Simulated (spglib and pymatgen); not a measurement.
**EuAl₃Cu₂: a form to analyse**

An unreduced description of a crystal follows.

```cif
data_Al3Cu2Eu
_chemical_formula_sum 'Al3 Cu2 Eu1'
_space_group_name_H-M_alt 'P 1'
_space_group_IT_number 1
_cell_length_a 6.77780
_cell_length_b 5.41968
_cell_length_c 5.41968
_cell_angle_alpha 120.000
_cell_angle_beta 66.434
_cell_angle_gamma 66.434
loop_
_space_group_symop_operation_xyz
  'x, y, z'
loop_
_atom_site_label
_atom_site_type_symbol
_atom_site_fract_x
_atom_site_fract_y
_atom_site_fract_z
_atom_site_occupancy
Al1 Al 0.82695 0.12214 0.87167 1
Al2 Al 0.82695 0.62214 0.87167 1
Al3 Al 0.82695 0.62214 0.37167 1
Cu1 Cu 0.32695 0.95547 0.53833 1
Cu2 Cu 0.32695 0.28880 0.20500 1
Eu1 Eu 0.32695 0.62214 0.87167 1
```

Problem. Reduce this cell to its standard setting and name the space group.

Solution. Hexagonal, point group 6/mmm, Pearson symbol hP6; the primitive cell holds 6 atoms. Sites, in one of the equivalent choices of origin:

Space group P6/mmm (No. 191); a = b = 5.420 Å, c = 4.070 Å, α = β = 90.00°, γ = 120.00°

```json
[
 {"atom": "Eu", "site": "1a", "symmetry": "6/mmm", "x": "0.0000", "y": "0.0000", "z": "0.0000"},
 {"atom": "Al", "site": "3g", "symmetry": "mmm", "x": "0.5000", "y": "0.5000", "z": "0.5000"},
 {"atom": "Cu", "site": "2c", "symmetry": "-6m2", "x": "0.3333", "y": "0.6667", "z": "0.0000"}
]
```

Structure: Materials Project mp-1025136, relaxed with DFT. (spglib and pymatgen; tolerance 0.01 Å.)
